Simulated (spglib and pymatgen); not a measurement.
Total pair distribution g(r) of the ideal crystal, all pairs weighted alike, broadened by a Gaussian of σ = 0.08 Å:

(r (Å), g(r)): (2.2, 0.00); (2.3, 0.08); (2.4, 0.90); (2.5, 2.81); (2.6, 3.70); (2.7, 3.83); (2.8, 2.71); (2.9, 1.27); (3.0, 1.02); (3.1, 1.07); (3.2, 0.77); (3.3, 0.74); (3.4, 0.69); (3.5, 0.36); (3.6, 0.29); (3.7, 0.12); (3.8, 0.02); (3.9, 0.05); (4.0, 0.13); (4.1, 0.31); (4.2, 1.20); (4.3, 2.35); (4.4, 2.47); (4.5, 1.64); (4.6, 0.67); (4.7, 0.55); (4.8, 0.80); (4.9, 1.05); (5.0, 1.29); (5.1, 1.63); (5.2, 1.36); (5.3, 1.04); (5.4, 1.07); (5.5, 0.98); (5.6, 0.79); (5.7, 0.95); (5.8, 1.14); (5.9, 0.92); (6.0, 0.47)

Which structure gives this pair distribution?
A. Er3FeGe3, Cmcm (No. 63), a = 4.0614 Å, b = 10.3889 Å, c = 13.4942 Å, α = β = γ = 90.00°
B. Er(Al5Fe)2, Cmcm (No. 63), a = 8.8349 Å, b = 10.0555 Å, c = 8.8594 Å, α = β = γ = 90.00°
C. Nd2Al2Fe15, R-3m, hexagonal axes (No. 166), a = b = 8.5480 Å, c = 12.5557 Å, α = β = 90.00°, γ = 120.00°

B, Er(Al5Fe)2, Cmcm (No. 63), a = 8.8349 Å, b = 10.0555 Å, c = 8.8594 Å, α = β = γ = 90.00°

Other candidates: Er3FeGe3, DFT-relaxed, Materials Project mp-1104653; Nd2Al2Fe15, DFT-relaxed, Materials Project mp-1179971.

Structure: Materials Project mp-1212845, relaxed with DFT. (spglib and pymatgen; tolerance 0.01 Å.)
